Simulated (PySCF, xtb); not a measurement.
FSi, SMILES F[Si] (connectivity only; charge and spin as stated), charge +1, multiplicity 1.

Harmonic wavenumbers (cm⁻¹) from xtb with GFN2-xTB at its own minimum, in rising order: 1037.

What does B3LYP-D3(BJ)/def2-TZVPD in PySCF give at its own minimum? (The exact figures need the calculation; the answer reports its results.)

1018. Paired by order, the mean absolute difference is 20 cm⁻¹ and the zero-point energies are 1.5 and 1.5 kcal/mol.
